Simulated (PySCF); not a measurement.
Gas-phase reaction: 3 GaH + NH3 + N2 → 3 GaNH2

Computed with PySCF (xtb for GFN2) and rigid-rotor harmonic-oscillator thermochemistry at 1 bar. † marks an energy on the PBE0/def2-TZVP geometry and frequencies; other levels use their own. 6-31G* has spherical d functions here. All species are closed-shell singlets. B3LYP is the form with VWN-RPA correlation. Ga: all electrons, no relativistic terms. GaH, GaNH2: computed as isolated molecules; such fragments, hydroxides, amides, oligomers or adducts are transient or little studied in the gas. The harmonic model lacks anharmonicity and excited electronic states, which grow with temperature; levels with a mode under 35 cm⁻¹ are left out.

ΔH° and ΔS° at 298 K: B3LYP/6-31G* -275 kJ, -227 J/K; GFN2-xTB -497 kJ, -232 J/K; M06-2X/def2-TZVP† -336 kJ, -229 J/K; PBE/def2-SVP -339 kJ, -228 J/K.

With the heat capacities included, give log10 K (1 bar) at 500, 1400, 1800, 2000, 2500 K from B3LYP/6-31G*, GFN2-xTB, M06-2X/def2-TZVP†, PBE/def2-SVP.


```json
[
 {"T (K)": "500", "B3LYP/6-31G*": "16.8", "GFN2-xTB": "39.7", "M06-2X/def2-TZVP†": "23.2", "PBE/def2-SVP": "23.5"},
 {"T (K)": "1400", "B3LYP/6-31G*": "-1.4", "GFN2-xTB": "6.4", "M06-2X/def2-TZVP†": "0.8", "PBE/def2-SVP": "1.0"},
 {"T (K)": "1800", "B3LYP/6-31G*": "-3.6", "GFN2-xTB": "2.3", "M06-2X/def2-TZVP†": "-1.9", "PBE/def2-SVP": "-1.8"},
 {"T (K)": "2000", "B3LYP/6-31G*": "-4.4", "GFN2-xTB": "0.9", "M06-2X/def2-TZVP†": "-2.9", "PBE/def2-SVP": "-2.7"},
 {"T (K)": "2500", "B3LYP/6-31G*": "-5.7", "GFN2-xTB": "-1.7", "M06-2X/def2-TZVP†": "-4.6", "PBE/def2-SVP": "-4.4"}
]
```
